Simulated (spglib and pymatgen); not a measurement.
Cs2KPrF6 in Fm-3m

Space group Fm-3m (No. 225); a = 9.8213 Å, b = 9.8213 Å, c = 9.8213 Å, α = 90.00°, β = 90.00°, γ = 90.00°

```json
[
 {"atom": "K", "site": "4b", "symmetry": "m-3m", "x": "0.5000", "y": "0.5000", "z": "0.5000"},
 {"atom": "Cs", "site": "8c", "symmetry": "-43m", "x": "0.2500", "y": "0.2500", "z": "0.2500"},
 {"atom": "Pr", "site": "4a", "symmetry": "m-3m", "x": "0.0000", "y": "0.0000", "z": "0.0000"},
 {"atom": "F", "site": "24e", "symmetry": "4m.m", "x": "0.0000", "y": "0.0000", "z": "0.2348"}
]
```

Problem. Decompose the zone-centre vibrations into irreducible representations and say which are IR or Raman active.

Solution. Point group m-3m, 10 atoms in the primitive cell, 30 modes. Γ = A1g + Eg + T1g + 2T2g + 5T1u + T2u. Acoustic: T1u. IR active: 4T1u. Raman active: A1g + Eg + 2T2g. Silent: T1g + T2u. (Labels as in phonopy's character tables, standard setting.)

Problem. Can this crystal be polar, piezoelectric or chiral, and how many independent tensor components has it?

Solution. 
| Property | Result |
|---|---|
| Point group | m-3m |
| Centre of inversion | yes |
| Chiral (Sohncke) group | no |
| Spontaneous polarisation | forbidden |
| Dielectric tensor | 1 independent; non-zero ε11, ε22, ε33 |
| Piezoelectric tensor | all zero |
| Elastic tensor | 3 independent; non-zero C11, C12, C13, C22, C23, C33, C44, C55, C66 |

(Cartesian frame: a along x, b in the xy plane; Voigt indices.)

Structure: Materials Project mp-1111021, relaxed with DFT. By spglib and pymatgen, symprec 0.01 Å.
